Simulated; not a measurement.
# The Al2Te2 bilayer (AB) under a gate

How does the Al2Te2 bilayer (AB) take up charge from its gate?

Main program and level: unnamed code; plane-wave DFT, PBE-D3(BJ), built-in PAW.

**1. The starting structure**

The cell holds 8 atoms: 4 Te and 4 Al. Cell: a = 4.087 Å, b = 4.087 Å, c = 56.394 Å, α = 90.0°, β = 90.0°, γ = 120.0°. Regions: layer 1: Al2Te2, 4 atoms (2 Te and 2 Al); layer 2: Al2Te2, 4 atoms (2 Te and 2 Al). Vacuum lies along c.

**2. Relaxing the slab**

The starting cell is a guess, so the in-plane lattice and the atoms are relaxed first, with the slab cut off from its images along the normal.

input.yaml

```yaml
crystal:
  lattice:
    - [4.0872, 0.0, 0.0]
    - [-2.0436, 3.5396190303, 0.0]
    - [0.0, 0.0, 56.3936775832]
  atoms:
    - { symbol: Te, position: [0.3333333333, 0.6666666667, 0.387454781] }
    - { symbol: Al, position: [0.0, 0.0, 0.407641785] }
    - { symbol: Al, position: [0.0, 0.0, 0.450554397] }
    - { symbol: Te, position: [0.3333333333, 0.6666666667, 0.470741401] }
    - { symbol: Te, position: [0.6666666667, 0.3333333333, 0.529258599] }
    - { symbol: Al, position: [0.3333333333, 0.6666666667, 0.549445603] }
    - { symbol: Al, position: [0.3333333333, 0.6666666667, 0.592358215] }
    - { symbol: Te, position: [0.6666666667, 0.3333333333, 0.612545219] }
  periodic: [true, true, false]
kpoints:
  mp_grid: { grid: [12, 12, 1] }
hamiltonian:
  xc: pbe
  dispersion: d3bj
scf:
  occupations: { method: fermi_dirac, width: 0.05 }
  convergence: { dr2_threshold: 1.0e-09 }
relax:
  f_tol: 0.004
  max_steps: 90
  cell: {}
output:
  write_potential: true
  write_density: true
  volumetric_format: npy
```

On the command line:

```bash
dft run input.yaml --threads 4 --pin off --max-ram 16384MiB --backend cpu --events-out ev --progress --plain --runs-dir out
```

Numbers of over 12 decimals in the logs are rounded to 6 here.

Output:

```text
Warning: relax.cell: scf.convergence.dr2_threshold = 1e-9 eV is looser than the 1.55338900199e-10 eV advised for a relaxation that steers and ends on the stress (1e-10 eV for each atom of the cell: 8, times the square of relax.cell.stress_2d_tol = 0.05 N/m over 22.7 Å (the atoms' height at the walk's start and 5 Å past either face), 2.203e-2 GPa, over a crystal's default 0.05). What an SCF threshold leaves in a stress goes as its square root, and in the free energy as the threshold itself, and one threshold admits the most on a small cell: [figures from the program's tests cut] Set scf.convergence.dr2_threshold to 1.55338900199e-10 eV or tighter. [rest of the remark cut]
Engine: dft, aarch64-unknown-linux-gnu
Pseudopotentials: kind: paw
Pseudopotential: Te, paw, valence charge 16, recommended cutoff 420 eV (normal), Te.paw
Pseudopotential: Al, paw, valence charge 3, recommended cutoff 420 eV (normal), Al.paw
Functional definition: PBE
  parameter kappa = 0.804
  parameter beta = 0.066725
  exchange = pbe_x(kappa = kappa, mu = beta*pi^2/3)
  correlation = pbe_c(beta = beta)
Crystal: 8 atoms, lattice volume = 815.855 Å³
Basis set: ecut = 420 eV, 15873 PW (Γ), exchange–correlation on 60×60×768 points (8 copies of the dense FFT grid, shifted against one another)
Bands: 46, of which v1, the nominal top of the filled ones, is band 38 counted from 1 (37 counted from 0)
Symmetry: 6 space group operations
Space group: P3m1 (ITA 156), of the structure as read, at distance tolerance 9.3e-5 Å
k-points: 19 of 144 (time reversal used)
Non-local potential: Te, projectors of the file, l = 0: 2, l = 1: 2, l = 2: 2, l = 3: 2
Non-local potential: Al, projectors of the file, l = 0: 2, l = 1: 2, l = 2: 1
PAW form: soft (Blöchl's): semilocal exchange-correlation on the pseudo side does not see the compensation charge
PAW one-centre angular grid: Te, 590 points (default); XC on 64 Gauss nodes
PAW one-centre angular grid: Al, 110 points (default); XC on 64 Gauss nodes
Initial density: superposition of atomic densities (neutral atoms: chi_scale 0, normalization atom), corrected by the library's trained network
Initial wavefunctions: pseudopotential atomic-orbital guess
Functional: x = pbe(κ = 0.804, μ = 0.219515), c = pbe(β = 0.066725)
SCF iter   1: F=—  HF=-30074.606370 eV  |F-HF|=—  |Δ(HF+E_count)|=         —  Δρ=9.55e-4  dr2=1.68e-2  ethr=1.77e-3  ⟨swp⟩=15.7  Hψ=5502  notcnv=0  defer=2
preconditioner: auto → Resta (q_TF=auto, 1.837 Å⁻¹)  ε∞=2.0  [insulator: Δε(μ)=0.878 eV  Ē_g=7.949 eV  σ=0.050 eV  W_gap=1.00  n_scr=86 (ndim 8)  ℏωp=7.8 eV  f_vac=0.700  D(μ)=0.00/eV (n_scr^D=0)  ε∞_Penn≈2.0  vacuum switching on, ρ_ref=4.6e-3 e/Å³]
SCF iter   2: F=—  HF=-30074.602603 eV  |F-HF|=—  |Δ(HF+E_count)|=   3.77e-3  Δρ=4.77e-4  dr2=3.51e-3  ethr=2.22e-5  ⟨swp⟩=3.4  Hψ=2178  notcnv=0  defer=28
SCF iter   3: F=—  HF=-30074.602992 eV  |F-HF|=—  |Δ(HF+E_count)|=   3.89e-4  Δρ=2.05e-4  dr2=1.57e-3  ethr=4.62e-6  ⟨swp⟩=4.0  Hψ=1896  notcnv=0  defer=30
SCF iter   4: F=—  HF=-30074.603305 eV  |F-HF|=—  |Δ(HF+E_count)|=   3.14e-4  Δρ=8.03e-5  dr2=3.65e-4  ethr=2.07e-6  ⟨swp⟩=2.5  Hψ=1089  notcnv=0  defer=28
SCF iter   5: F=—  HF=-30074.603316 eV  |F-HF|=—  |Δ(HF+E_count)|=   1.08e-5  Δρ=3.97e-5  dr2=3.29e-5  ethr=4.80e-7  ⟨swp⟩=3.0  Hψ=1275  notcnv=0  defer=30
SCF iter   6: F=—  HF=-30074.603400 eV  |F-HF|=—  |Δ(HF+E_count)|=   8.42e-5  Δρ=1.87e-5  dr2=7.78e-6  ethr=4.33e-8  ⟨swp⟩=3.5  Hψ=1708  notcnv=0  defer=30
SCF iter   7: F=—  HF=-30074.603411 eV  |F-HF|=—  |Δ(HF+E_count)|=   1.08e-5  Δρ=9.80e-6  dr2=8.41e-6  ethr=1.02e-8  ⟨swp⟩=2.8  Hψ=1328  notcnv=0  defer=30
SCF iter   8: F=—  HF=-30074.603412 eV  |F-HF|=—  |Δ(HF+E_count)|=   5.20e-7  Δρ=3.65e-6  dr2=1.30e-7  ethr=1.02e-8  ⟨swp⟩=2.5  Hψ=1105  notcnv=0  defer=30
SCF iter   9: F=—  HF=-30074.603492 eV  |F-HF|=—  |Δ(HF+E_count)|=   8.00e-5  Δρ=1.10e-6  dr2=2.45e-8  ethr=1.71e-10  ⟨swp⟩=3.1  Hψ=1955  notcnv=0  defer=32
SCF iter  10: F=—  HF=-30074.603492 eV  |F-HF|=—  |Δ(HF+E_count)|=   1.65e-8  Δρ=4.98e-7  dr2=6.59e-9  ethr=3.22e-11  ⟨swp⟩=4.1  Hψ=2123  notcnv=0  defer=32
SCF iter  11: F=—  HF=-30074.603492 eV  |F-HF|=—  |Δ(HF+E_count)|=   4.76e-9  Δρ=2.32e-7  dr2=1.14e-9  ethr=8.67e-12  ⟨swp⟩=3.0  Hψ=1391  notcnv=0  defer=32
SCF iter  12: F=-30074.603492 eV  HF=-30074.603492 eV  |F-HF|=8.48e-10  |Δ(HF+E_count)|=   2.16e-9  Δρ=7.89e-8  dr2=1.45e-10  ethr=1.32e-12  ⟨swp⟩=11.2  Hψ=5495  notcnv=0
SCF 1 converged in 12 iterations: F = -30074.603492 eV  dr2 = 1.45e-10
  greatest PAW one-centre occupation: 0.998 electrons in one spin orbital (limit 2), on the Te atom at site 4 (counted from 0), in its partial waves of l = 2
relax step   1: F+E_penalty+E_count = -30074.60349176 eV  Δ(F+E_penalty+E_count) = +0.000e0 eV  max|allowed force component| = 9.032e-1 eV/Å  Δτ_max = 0.0000 Å  P = +3.831 N/m  Ω = 815.855 Å³  fix = [c, alpha, beta]  reactions: c +0.000 N/m  (12 SCF iters, accepted)
Crystal: 8 atoms, lattice volume = 819.734 Å³
Basis set: ecut = 420 eV, 15897 PW (Γ), exchange–correlation on 60×60×768 points (8 copies of the dense FFT grid, shifted against one another)
Initial density: handed on by an earlier stage of this run
Initial wavefunctions: those handed on with the density
iter 1 solved again at ethr=2.54e-4 eV; its pass at ethr=3.10e-3 eV (dr2=1.93e-1 eV) is discarded
SCF iter   1: F=—  HF=-30074.922518 eV  |F-HF|=—  |Δ(HF+E_count)|=         —  Δρ=3.65e-3  dr2=1.91e-1  ethr=2.54e-4  ⟨swp⟩=2.6  Hψ=5834  notcnv=0
preconditioner: auto → Resta (q_TF=auto, 1.835 Å⁻¹)  ε∞=2.0  [insulator: Δε(μ)=1.088 eV  Ē_g=7.719 eV  σ=0.050 eV  W_gap=1.00  n_scr=86 (ndim 8)  ℏωp=7.8 eV  f_vac=0.693  D(μ)=0.00/eV (n_scr^D=0)  ε∞_Penn≈2.0  vacuum switching on, ρ_ref=4.3e-3 e/Å³]
SCF iter   2: F=—  HF=-30074.890776 eV  |F-HF|=—  |Δ(HF+E_count)|=   3.17e-2  Δρ=1.70e-3  dr2=4.35e-2  ethr=2.52e-4  ⟨swp⟩=4.7  Hψ=1588  notcnv=0  defer=2
SCF iter   3: F=—  HF=-30074.885559 eV  |F-HF|=—  |Δ(HF+E_count)|=   5.22e-3  Δρ=1.01e-3  dr2=1.27e-2  ethr=5.72e-5  ⟨swp⟩=3.9  Hψ=1861  notcnv=0  defer=21
SCF iter   4: F=—  HF=-30074.885337 eV  |F-HF|=—  |Δ(HF+E_count)|=   2.23e-4  Δρ=3.84e-4  dr2=6.23e-3  ethr=1.67e-5  ⟨swp⟩=3.3  Hψ=1342  notcnv=0  defer=23
SCF iter   5: F=—  HF=-30074.884791 eV  |F-HF|=—  |Δ(HF+E_count)|=   5.46e-4  Δρ=1.48e-4  dr2=3.40e-4  ethr=8.19e-6  ⟨swp⟩=2.7  Hψ=1257  notcnv=0  defer=23
SCF iter   6: F=—  HF=-30074.884832 eV  |F-HF|=—  |Δ(HF+E_count)|=   4.14e-5  Δρ=5.57e-5  dr2=2.66e-4  ethr=4.47e-7  ⟨swp⟩=3.0  Hψ=1377  notcnv=0  defer=23
[...]
SCF 3 converged in 12 iterations: F = -30074.961771 eV  dr2 = 2.70e-10
relax step   3: F+E_penalty+E_count = -30074.96177112 eV  Δ(F+E_penalty+E_count) = -7.683e-2 eV  max|allowed force component| = 3.515e-1 eV/Å  Δτ_max = 0.1947 Å  P = -1.229 N/m  Ω = 818.796 Å³  energy of the carried Pulay correction = -1.544e-4 eV  fix = [c, alpha, beta]  reactions: c -0.000 N/m  (12 SCF iters, accepted)
[...]
relax step   4: F+E_penalty+E_count = -30074.97505069 eV  Δ(F+E_penalty+E_count) = -1.328e-2 eV  max|allowed force component| = 1.598e-1 eV/Å  Δτ_max = 0.0873 Å  P = +0.882 N/m  Ω = 795.667 Å³  energy of the carried Pulay correction = +1.075e-3 eV  fix = [c, alpha, beta]  reactions: c +0.000 N/m  (11 SCF iters, accepted)
[...]
relax step   5: F+E_penalty+E_count = -30074.98291792 eV  Δ(F+E_penalty+E_count) = -7.867e-3 eV  max|allowed force component| = 3.783e-2 eV/Å  Δτ_max = 0.0194 Å  P = +0.171 N/m  Ω = 806.396 Å³  energy of the carried Pulay correction = +5.002e-4 eV  fix = [c, alpha, beta]  reactions: c +0.000 N/m  (10 SCF iters, accepted)
[...]
relax step   6: F+E_penalty+E_count = -30074.98369886 eV  Δ(F+E_penalty+E_count) = -7.809e-4 eV  max|allowed force component| = 2.625e-3 eV/Å  Δτ_max = 0.0225 Å  P = +0.007 N/m  Ω = 806.332 Å³  energy of the carried Pulay correction = +5.036e-4 eV  fix = [c, alpha, beta]  reactions: c +0.000 N/m  (9 SCF iters, accepted)
[...]
relax step   7: F+E_penalty+E_count = -30074.98379713 eV  Δ(F+E_penalty+E_count) = -9.827e-5 eV  max|allowed force component| = 3.582e-3 eV/Å  Δτ_max = 0.0107 Å  P = -0.005 N/m  Ω = 806.139 Å³  energy of the carried Pulay correction = +5.139e-4 eV  fix = [c, alpha, beta]  reactions: c -0.000 N/m  (9 SCF iters, accepted)
[...]
relax step   8: F+E_penalty+E_count = -30074.98380263 eV  Δ(F+E_penalty+E_count) = -5.505e-6 eV  max|allowed force component| = 7.412e-4 eV/Å  Δτ_max = 0.0025 Å  P = -0.002 N/m  Ω = 806.153 Å³  energy of the carried Pulay correction = +5.132e-4 eV  fix = [c, alpha, beta]  reactions: c -0.000 N/m  (8 SCF iters, accepted)
Initial wavefunctions: pseudopotential atomic-orbital guess (no wavefunctions were taken with the density)
iter 1 solved again at ethr=5.76e-7 eV; its pass at ethr=3.10e-3 eV (dr2=4.38e-4 eV) is discarded
SCF iter   1: F=—  HF=-30074.983137 eV  |F-HF|=—  |Δ(HF+E_count)|=         —  Δρ=5.30e-6  dr2=3.79e-8  ethr=5.76e-7  ⟨swp⟩=5.7  Hψ=8605  notcnv=0
eigensolver tolerance schedule: the retry pair's looser diagonalisation over-reported the residual by 11547.23 of it (diagonalisation noise at an unbounded share of the residual, at the tolerance the schedule requests for it); recorded, not acted on — ethr = c·dr2/N_el stays at c = 1.0e-1
SCF iter   2: F=—  HF=-30074.983317 eV  |F-HF|=—  |Δ(HF+E_count)|=   1.80e-4  Δρ=2.52e-6  dr2=1.42e-8  ethr=4.99e-11  ⟨swp⟩=6.3  Hψ=3278  notcnv=0
SCF iter   3: F=—  HF=-30074.983318 eV  |F-HF|=—  |Δ(HF+E_count)|=   5.61e-8  Δρ=9.19e-7  dr2=7.59e-9  ethr=1.87e-11  ⟨swp⟩=3.2  Hψ=1918  notcnv=0
SCF iter   4: F=-30074.983318 eV  HF=-30074.983318 eV  |F-HF|=4.00e-10  |Δ(HF+E_count)|=   6.25e-9  Δρ=2.81e-7  dr2=7.37e-10  ethr=1.32e-12  ⟨swp⟩=16.4  Hψ=7502  notcnv=0
SCF 9 converged in 4 iterations: F = -30074.983318 eV  dr2 = 7.37e-10
relax step   9: F+E_penalty+E_count = -30074.98331754 eV  Δ(F+E_penalty+E_count) = +4.851e-4 eV  max|allowed force component| = 7.522e-4 eV/Å  Δτ_max = 0.0000 Å  P = -0.006 N/m  Ω = 806.153 Å³  fix = [c, alpha, beta]  reactions: c -0.000 N/m  stress off target by 6.10e-3 N/m on what of the cell is left free  SCF on the basis re-selected at this cell (its energy is not comparable with the rows above)  (4 SCF iters)
basis re-selected at this cell: Δ(F+E_penalty+E_count) = +4.851e-4 eV, ΔP = -0.004 N/m vs the last step (what re-selecting the basis moved, of the pressure what is left beyond the Pulay correction that the steps carried, after the strain that the cell walked since its last selection, with what the two solves' SCF thresholds leave and, on support functions, any second-order correction that the steps lacked; it is no m [...]
WARN: The input density's exchange-correlation potential varies sharply where the density is thin. Do not read a vacuum level from v_tot or v_xc, or from such a field of the output density. On a cell that repeats whose density bears no net charge and no dipole along the vacuum's axis use v_es (v_loc + v_h of the components); under efield.dipole_correction with no amplitude use v_es + v_field, which holds any external [...]
SCF converged after 4 iterations
Free energy (F): -30074.983318 eV
Harris-Foulkes:  -30074.983318 eV  (|F-HF|=4.00e-10)
Internal energy: -30074.983317 eV  (E = F + TS)
E sigma→0 (E₀):  -30074.983317 eV
Entropy (-TS):   -0.000000 eV (-0.000 meV/atom)
Fermi energy:    -4.278986 eV
--- Per-component energies (eV) ---
  E_band       = -2000.104718
  E_kinetic    = 809.135318
  E_local      = -314628.413263  (includes V_loc(G=0)·N_el)
  E_nonlocal   = -1197.054161
  E_hartree    = 157540.859634
  E_xc         = -652.905568
  E_vxc        = -528.029427  (∫ρ·V_xc dr)
  E_paw        = -20520.552026  (= ΣΔE_a)
  E_vpaw       = -1537.458994  (= ΣTr[D̂ρ^β])
  E_aug_tail   = -0.000733  (compensation charges beyond the density's cutoff)
  E_ewald      = 148576.122808
  E_disp       = -2.175326  (pairwise vdW)
  E_smearing   = -0.000000  (= −TS)
  E_closure    = 0.000000  (closes the sum)
  Σ components = -30074.983318   (vs F -30074.983318, Δ=0.00e0)
--- Forces (eV/Å), atoms counted from 1 ---
  atom   1  Te    -0.00000000    -0.00000000     0.00031892
  atom   2  Al     0.00000000    -0.00000000    -0.00056482
  atom   3  Al     0.00000000    -0.00000000     0.00075237
  atom   4  Te    -0.00000000    -0.00000000    -0.00062149
  atom   5  Te    -0.00000000     0.00000000     0.00052154
  atom   6  Al     0.00000000    -0.00000000    -0.00066243
  atom   7  Al     0.00000000    -0.00000000     0.00056983
  atom   8  Te    -0.00000000    -0.00000000    -0.00031258
  max |Σ_I F_I| component: 1.34e-6 eV/Å
--- 2D stress c σ (N/m, compression-positive) ---
       -0.006097      -0.000000      -0.000000
       -0.000000      -0.006097      -0.000000
       -0.000000      -0.000000      -0.000000
  P = ½ c Tr σ = -0.0061 N/m
--- Band table (eV; the first three rows and the last of 19) ---
  k-point 0: bands = [... 34 lower, -5.6961, -5.6413, -5.6413, -4.9967, -2.7635, -2.4692, -2.4394, -2.3711, ... 4 higher]
  k-point 1: bands = [... 34 lower, -5.8063, -5.7427, -5.6035, -4.9728, -2.3218, -2.1901, -2.1139, -2.0755, ... 4 higher]
  k-point 2: bands = [... 34 lower, -6.0739, -5.9948, -5.5650, -5.0672, -2.5875, -2.5159, -2.0112, -1.9333, ... 4 higher]
  k-point 18: bands = [... 34 lower, -6.7965, -6.6945, -6.5829, -6.4387, -3.5296, -3.4420, -2.1559, -2.1480, ... 4 higher]
  the weakly bound empty levels are not read free of the cell's end (no_gap_told)
--- Relaxed structure (8 steps of the walk, 8 accepted, 1 SCFs on fresh bases) ---
  F+E_penalty+E_count = -30074.98331754 eV   max|allowed force component| = 7.522e-4 eV/Å   (the final SCF, on the basis selected at the relaxed cell)
  cell:  # Å, volume = 806.1530 Å³
    - [4.062826, 0.0, 0]
    - [-2.031413, 3.518511, 0]
    - [0, 0, 56.3936775832]
  atoms:
    - { symbol: Te, position: [0.333333, 0.666667, 0.378979] }
    - { symbol: Al, position: [-2.876177918474182e-17, -2.3129646347434483e-17, 0.401842] }
    - { symbol: Al, position: [-2.4733152061123777e-17, -2.312964634743448e-17, 0.447033] }
    - { symbol: Te, position: [0.333333, 0.666667, 0.469863] }
    - { symbol: Te, position: [0.666667, 0.333333, 0.530119] }
    - { symbol: Al, position: [0.333333, 0.666667, 0.552975] }
    - { symbol: Al, position: [0.333333, 0.666667, 0.598162] }
    - { symbol: Te, position: [0.666667, 0.333333, 0.621027] }
```

Elapsed: 3.5 min, on 4 threads of Arm Neoverse V1, shared host; peak memory 1.5 GiB; 14 min of CPU time.

The steps of the relaxation:

| step | energy less that of the first step (eV) | largest force component (eV/Å) | volume (Å³) |
| --- | --- | --- | --- |
| 1 | 0.0000 | 0.9032 | 815.85 |
| 2 | -0.2815 | 0.6220 | 819.73 |
| 3 | -0.3583 | 0.3515 | 818.80 |
| 4 | -0.3716 | 0.1598 | 795.67 |
| 5 | -0.3794 | 0.0378 | 806.40 |
| 6 | -0.3802 | 0.0026 | 806.33 |
| 7 | -0.3803 | 0.0036 | 806.14 |
| 8 | -0.3803 | 0.0007 | 806.15 |
| 9* | -0.3798 | 0.0008 | 806.15 |

Relaxation steps marked * repeat the geometry before them on a plane-wave basis chosen anew for their cell, so energy and pressure can jump there.

The run keeps the 6 symmetry operations that it works with, so distortions that break them were not tested.

| cell as run | before | after | change |
| --- | --- | --- | --- |
| a (Å) | 4.087 | 4.063 | -0.6 % |
| b (Å) | 4.087 | 4.063 | -0.6 % |

The atoms that moved most (Å, along periodic axes as changes of fractional coordinates times the final cell, across vacuum about the mean position):

| atom | dx | dy | dz | length |
| --- | --- | --- | --- | --- |
| Te8 | 0.000 | 0.000 | 0.478 | 0.478 |
| Te1 | 0.000 | 0.000 | -0.478 | 0.478 |
| Al7 | 0.000 | 0.000 | 0.327 | 0.327 |
| Al2 | 0.000 | 0.000 | -0.327 | 0.327 |
| Al6 | 0.000 | 0.000 | 0.199 | 0.199 |
| Al3 | 0.000 | 0.000 | -0.199 | 0.199 |
| Te4 | 0.000 | 0.000 | -0.050 | 0.050 |
| Te5 | 0.000 | 0.000 | 0.049 | 0.049 |

The lattice constant a goes from 4.087 to 4.063 Å.

[end of part 1 of 3]

[Logs are printed without paths, hosts, clocks, repeated set-up lines and the standing remarks that a program may print on its own settings, such as how far it seeks lower states.]

[Hosts, paths, dates, database ids (printed as entryN), source tags and the programs' standing remarks are cut or masked in the printed files.]

[Maps of the electrostatic potential energy from the program leave out the sawtooth potential of an applied field or a dipole correction, so their vacuum need not be flat; planar profiles and work functions include it.]
